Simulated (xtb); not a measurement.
xtb input (GFN2-xTB):

```bash
xtb mol.xyz --gfn 2 --ohess tight --chrg -1 --uhf 0
```
mol.xyz:
```
16

Si    -0.01178855    -0.06958216     0.11994402
C     -1.13087262    -0.66984277     1.49476795
C      1.17361212     1.22183604     0.77255866
C      0.92143687    -1.49160899    -0.52920876
C     -1.03547184     0.70081412    -1.26987899
H     -1.71957401     0.25522970     1.87999075
H     -1.87432179    -1.39443603     1.11439785
H      1.73497262     0.79876066     1.59755712
H      1.83124750     1.56551194    -0.03639403
H      0.53498493     2.08131716     1.21937818
H      1.58755635    -1.95741479     0.29444672
H      0.24220426    -2.28791598    -0.86829344
H      1.60945898    -1.17611681    -1.35408885
H     -1.71683292    -0.08547003    -1.62998675
H     -1.63572930     1.50717487    -0.82807990
H     -0.36220928     0.98283756    -2.03808286
```

Output:

```
           -------------------------------------------------
          |                Calculation Setup                |
           -------------------------------------------------

           -------------------------------------------------
          |                 G F N 2 - x T B                 |
           -------------------------------------------------

        Reference                      10.1021/acs.jctc.8b01176
      * Hamiltonian:
        H0-scaling (s, p, d)           1.850000    2.230000    2.230000
        zeta-weighting                 0.500000
      * Dispersion:
        s8                             2.700000
        a1                             0.520000
        a2                             5.000000
        s9                             5.000000
      * Repulsion:
        kExp                           1.500000    1.000000
        rExp                           1.000000
      * Coulomb:
        alpha                          2.000000
        third order                    shell-resolved
        anisotropic                    true
        a3                             3.000000
        a5                             4.000000
        cn-shift                       1.200000
        cn-exp                         4.000000
        max-rad                        5.000000

          ...................................................
          :                      SETUP                      :
          :.................................................:
          :  # basis functions                  37          :
          :  # atomic orbitals                  36          :
          :  # shells                           22          :
          :  # electrons                        32          :
          :  max. iterations                   250          :
          :  Hamiltonian                  GFN2-xTB          :
          :  restarted?                      false          :
          :  GBSA solvation                  false          :
          :  PC potential                    false          :
          :  electronic temp.          300.0000000     K    :
          :  accuracy                    1.0000000          :
          :  -> integral cutoff          0.2500000E+02      :
          :  -> integral neglect         0.1000000E-07      :
          :  -> SCF convergence          0.1000000E-05 Eh   :
          :  -> wf. convergence          0.1000000E-03 e    :
          :  Broyden damping             0.4000000          :
          :  net charge                         -1          :
          :  unpaired electrons                  0          :
          ...................................................

 iter      E             dE          RMSdq      gap      omega  full diag
   1    -16.0242616 -0.160243E+02  0.418E+00    6.63       0.0  T
   2    -16.1269181 -0.102657E+00  0.651E+00    3.42       1.0  T
   3    -16.1460578 -0.191397E-01  0.607E+00    3.57       1.0  T
   4    -16.0731640  0.728938E-01  0.448E+00    3.26       1.0  T
   5    -16.1874392 -0.114275E+00  0.106E+00    4.30       1.0  T
   6    -16.1888992 -0.145998E-02  0.271E-01    4.47       1.0  T
[...]
           -------------------------------------------------
          |               Frequency Printout                |
           -------------------------------------------------
 projected vibrational frequencies (cm⁻¹)
eigval :       -0.00    -0.00    -0.00     0.00     0.00     0.00
eigval :       73.31    86.79   120.97   156.16   175.48   219.59
eigval :      224.19   242.70   271.94   559.33   632.22   646.92
Molecule has the following symmetry elements: (sigma)
It seems to be the Cs point group
eigval :      679.18   748.22   756.73   777.07   790.54   799.98
eigval :      820.78   899.98   996.54  1363.38  1369.54  1371.60
eigval :     1491.36  1527.37  1534.36  1534.81  1541.52  1544.96
eigval :     1551.70  2852.70  2861.60  2943.50  2961.26  2973.82
eigval :     2976.03  2983.43  3002.35  3005.67  3020.74  3024.61
 reduced masses (amu)
   1: 10.45   2:  9.27   3: 13.60   4: 15.48   5: 14.49   6: 10.72   7:  1.11   8:  1.29
   9:  1.28  10:  8.43  11:  7.10  12: 11.95  13: 12.68  14: 12.28  15:  2.82  16: 12.48
  17: 11.37  18:  5.19  19: 12.90  20:  3.43  21:  2.87  22:  2.81  23:  4.08  24:  3.87
  25:  5.72  26:  6.99  27: 16.41  28:  3.01  29:  3.08  30:  3.04  31:  2.56  32:  1.66
  33:  1.64  34:  1.64  35:  1.66  36:  1.64  37:  1.63  38:  2.00  39:  1.53  40:  1.83
  41:  1.94  42:  1.38  43:  1.84  44:  1.81  45:  1.83  46:  1.77  47:  1.50  48:  1.56
 IR intensities (km·mol⁻¹)
   1:  5.47   2:  2.94   3:  6.59   4: 13.09   5:  8.11   6:  4.27   7:  0.07   8:  0.06
   9:  0.08  10:  1.95  11:  0.02  12: 14.96  13: 12.69  14: 10.69  15:  6.81  16: 61.38
  17: 32.00  18: 77.62  19: 34.21  20: 22.13  21:  7.17  22:  1.43  23: 63.95  24: 39.95
  25:153.67  26:171.12  27:294.04  28:  0.53  29:  0.12  30:  1.00  31:  7.02  32:  0.23
  33:  4.62  34:  7.21  35:  3.15  36:  0.23  37: 12.38  38:235.71  39:226.27  40: 94.15
  41:125.64  42: 71.28  43:  6.72  44:304.89  45:177.14  46:107.79  47: 34.54  48:138.29
 Raman intensities (Ä⁴*amu⁻¹)
   1:  0.00   2:  0.00   3:  0.00   4:  0.00   5:  0.00   6:  0.00   7:  0.00   8:  0.00
   9:  0.00  10:  0.00  11:  0.00  12:  0.00  13:  0.00  14:  0.00  15:  0.00  16:  0.00
  17:  0.00  18:  0.00  19:  0.00  20:  0.00  21:  0.00  22:  0.00  23:  0.00  24:  0.00
  25:  0.00  26:  0.00  27:  0.00  28:  0.00  29:  0.00  30:  0.00  31:  0.00  32:  0.00
  33:  0.00  34:  0.00  35:  0.00  36:  0.00  37:  0.00  38:  0.00  39:  0.00  40:  0.00
  41:  0.00  42:  0.00  43:  0.00  44:  0.00  45:  0.00  46:  0.00  47:  0.00  48:  0.00
 output can be read by thermo (or use thermo option).
 writing <g98.out> molden fake output.
 recommended (thermochemical) frequency scaling factor: 1.0
           -------------------------------------------------
          |             Thermodynamic Functions             |
           -------------------------------------------------

cs  symmetry found (for desy threshold:  0.10E+00) used in thermo

          ...................................................
          :                      SETUP                      :
          :.................................................:
          :  # frequencies                          42      :
          :  # imaginary freq.                       0      :
          :  linear?                             false      :
          :  only rotor calc.                    false      :
          :  symmetry                               cs      :
          :  rotational number                       1      :
          :  scaling factor                  1.0000000      :
          :  rotor cutoff                   50.0000000 cm⁻¹ :
          :  imag. cutoff                  -20.0000000 cm⁻¹ :
          :.................................................:

    mode    ω/cm⁻¹     T·S(HO)/kcal·mol⁻¹    T·S(FR)/kcal·mol⁻¹   T·S(vib)
   ------------------------------------------------------------------------
       1     73.31    -1.21120 ( 82.21%)    -0.94276 ( 17.79%)    -1.16345
       2     86.79    -1.11243 ( 90.08%)    -0.89283 (  9.92%)    -1.09064
       3    120.97    -0.91973 ( 97.16%)    -0.79456 (  2.84%)    -0.91618
       4    156.16    -0.77393 ( 98.96%)    -0.71898 (  1.04%)    -0.77336
       5    175.48    -0.70840 ( 99.35%)    -0.68444 (  0.65%)    -0.70824
       6    219.59    -0.58510 ( 99.73%)    -0.61804 (  0.27%)    -0.58519
       7    224.19    -0.57392 ( 99.75%)    -0.61190 (  0.25%)    -0.57402
       8    242.70    -0.53161 ( 99.82%)    -0.58842 (  0.18%)    -0.53171
       9    271.94    -0.47223 ( 99.89%)    -0.55474 (  0.11%)    -0.47233
   ------------------------------------------------------------------------
Note: The following floating-point exceptions are signalling: IEEE_UNDERFLOW_FLAG IEEE_DENORMAL
normal termination of xtb

   temp. (K)  partition function   enthalpy   heat capacity  entropy
                                   cal/mol     cal/K/mol   cal/K/mol   J/K/mol
 298.15  VIB   488.                 4215.804     26.106     26.197
         ROT  0.158E+06              888.752      2.981     26.769
         INT  0.771E+08             5104.557     29.087     52.965
         TR   0.788E+27             1481.254      4.968     39.292
         TOT                        6585.8107    34.0553    92.2579   386.0071

       T/K    H(0)-H(T)+PV         H(T)/Eh          T*S/Eh         G(T)/Eh
   ------------------------------------------------------------------------
    298.15    0.104952E-01    0.142891E+00    0.438347E-01    0.990560E-01
   ------------------------------------------------------------------------

         :::::::::::::::::::::::::::::::::::::::::::::::::::::
         ::                  THERMODYNAMIC                  ::
         :::::::::::::::::::::::::::::::::::::::::::::::::::::
         :: total free energy         -15.899798995199 Eh   ::
         ::.................................................::
         :: total energy              -15.998855011763 Eh   ::
         :: zero point energy           0.132395571602 Eh   ::
         :: G(RRHO) w/o ZPVE           -0.033339555037 Eh   ::
         :: G(RRHO) contrib.            0.099056016565 Eh   ::
         :::::::::::::::::::::::::::::::::::::::::::::::::::::

optimized geometry written to: xtbopt.xyz

           -------------------------------------------------
          | TOTAL ENERGY              -15.998855011763 Eh   |
          | TOTAL ENTHALPY            -15.855964282711 Eh   |
          | TOTAL FREE ENERGY         -15.899798995199 Eh   |
          | GRADIENT NORM               0.000422367143 Eh/α |
          | HOMO-LUMO GAP               4.806029144267 eV   |
           -------------------------------------------------

------------------------------------------------------------------------
------------------------------------------------------------------------
 total:
 SCF:
 ANC optimizer:
 analytical hessian:
```

It need not be the lowest isomer of its formula. Whether it binds its extra electron was not tested at this geometry.
